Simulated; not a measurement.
Consider the energy of one form of CaSnO3 over another. The value is E(A) − E(B), in meV per atom.

A: CaSnO3 (Pnma), 20 atoms in the cell, strained in plane: a, b and their angle held, k-point mesh 6×4×6 on the run's own vectors.
```
CaSnO3
1.0
    5.86580     0.00000     0.00000
    0.00000     8.00271     0.00000
    0.00000     0.00000     5.52492
Ca Sn O
4 4 12
Direct
  0.05465   0.25000   0.98351
  0.93920   0.75000   0.01646
  0.43920   0.75000   0.48354
  0.55465   0.25000   0.51649
  0.49692   0.50000   0.00002
  0.99692   0.50000   0.49998
  0.99692   0.00000   0.49998
  0.49692   0.00000   0.00002
  0.29622   0.44358   0.69594
  0.69759   0.55643   0.30408
  0.19759   0.55643   0.19592
  0.79622   0.44358   0.80406
  0.79622   0.05642   0.80406
  0.19759   0.94357   0.19592
  0.69759   0.94357   0.30408
  0.29622   0.05642   0.69594
  0.45377   0.25000   0.10781
  0.54005   0.75000   0.89220
  0.04005   0.75000   0.60780
  0.95377   0.25000   0.39219
```

B: CaSnO3 (Amm2), 5 atoms in the cell, strained in plane: a, b and their angle held; this is a cell whose start was taken from, or built on, an entry of a structure database, and that this text hasn't matched to a measured one, k-point mesh 8×8×8 on the run's own vectors.
```
CELL_PARAMETERS angstrom
      4.14775     0.00000     0.00000
      0.00000     4.14775     0.00000
      0.00000     0.00000     4.04019
ATOMIC_POSITIONS crystal
  Ca 0.07156 0.07156 0.00000
  Sn 0.50406 0.50406 0.50000
  O  0.47125 0.47125 0.00000
  O  0.44595 0.99174 0.50000
  O  0.99174 0.44595 0.50000
```

All numbers come from an electronic-structure code, plane waves with PAW, the program's default PAW set, cutoff 420 eV. The structures are at rest with PBE, within the held lattices; other levels are single points on them. Neutral cells; Fermi-Dirac smearing of at most 0.05 eV in the solids, energies taken to zero width. The lattices are those relaxed with PBE or held as stated, so at other levels the solids can be strained, which adds to the spread. Larger cells are relaxed from a start prepared with the learned potential CHGNet, on a coarser mesh till forces fall under 0.03 eV/Å, which some starts already meet. The PAW files were made for PBE and serve at the other functionals too. Space groups of crystals are read within 0.01 Å. Nuclei at rest; no vibrational terms. Cells are local rest points, mostly with their start's symmetry. Spin-orbit coupling is left out. No phonons were computed, so the higher form may be unstable once its symmetry is let go.

**Question.** What value does LDA give?

**Answer.** -175 meV/atom for A less B, so CaSnO3 (Pnma) (A) lies lower.

**Question.** How does the value move with the functional?

**Answer.** 
```
Method  value (meV/atom)  less LDA
------  ----------------  --------
PBEsol              -162        13
```

The levels shown span 13 meV/atom, from LDA (-175) to PBEsol (-162).
